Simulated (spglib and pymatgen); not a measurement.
Space group Pnma (No. 62); a = 7.5910 Å, b = 6.9107 Å, c = 5.7286 Å, α = 90.00°, β = 90.00°, γ = 90.00°

```tsv
atom	site	symmetry	x	y	z
Pr	4c	.m.	0.0310	0.2500	0.6465
Si	4c	.m.	0.3736	0.2500	0.3506
Pd	8d	1	0.1732	0.0526	0.0923
```

Question: Expand the sites to the full conventional cell.

Answer: 16 atoms, in fractional coordinates:

```json
[
 {"atom": "Pr", "x": "0.0310", "y": "0.2500", "z": "0.6465"},
 {"atom": "Pr", "x": "0.4690", "y": "0.7500", "z": "0.1465"},
 {"atom": "Pr", "x": "0.5310", "y": "0.2500", "z": "0.8535"},
 {"atom": "Pr", "x": "0.9690", "y": "0.7500", "z": "0.3535"},
 {"atom": "Si", "x": "0.1264", "y": "0.7500", "z": "0.8506"},
 {"atom": "Si", "x": "0.3736", "y": "0.2500", "z": "0.3506"},
 {"atom": "Si", "x": "0.6264", "y": "0.7500", "z": "0.6494"},
 {"atom": "Si", "x": "0.8736", "y": "0.2500", "z": "0.1494"},
 {"atom": "Pd", "x": "0.1732", "y": "0.0526", "z": "0.0923"},
 {"atom": "Pd", "x": "0.1732", "y": "0.4474", "z": "0.0923"},
 {"atom": "Pd", "x": "0.3268", "y": "0.5526", "z": "0.5923"},
 {"atom": "Pd", "x": "0.3268", "y": "0.9474", "z": "0.5923"},
 {"atom": "Pd", "x": "0.6732", "y": "0.0526", "z": "0.4077"},
 {"atom": "Pd", "x": "0.6732", "y": "0.4474", "z": "0.4077"},
 {"atom": "Pd", "x": "0.8268", "y": "0.5526", "z": "0.9077"},
 {"atom": "Pd", "x": "0.8268", "y": "0.9474", "z": "0.9077"}
]
```

Coordinates from mp-1189045 of the Materials Project (computed, not measured). (spglib and pymatgen; tolerance 0.01 Å.)
